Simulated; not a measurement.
The gradient vanishes at this geometry of C2Al3.

```xyz
5

Al    -2.4216    -0.2345     0.0000
C     -0.7074     0.5008     0.0000
Al     0.1979    -1.2393     0.0000
Al     1.0024     1.3508     0.0000
C      1.9287    -0.3779     0.0000
```
Charge 0, spin multiplicity 2.

Is this stationary point a minimum or a saddle point for B3LYP (VWN5)-D3(BJ)/def2-TZVP, unrestricted? Give the evidence from the Hessian.

Minimum. Vibrational wavenumbers (cm⁻¹): 80, 123, 201, 237, 384, 544, 584, 616, 914. The finite-difference Hessian keeps the D3 coordination weights fixed. Another start of this set ends 81.0 kcal/mol lower at this level (planar, 5 bonds (2 Al with 1 neighbour, 1 Al with 2 neighbours, 2 C with 3 neighbours); C2v). <S²> is 1.66 against 0.75 for a pure state, so the energy is that of a mixture of spin states. The multiplicity was held at 2; other spin states were not compared, and one may lie lower.
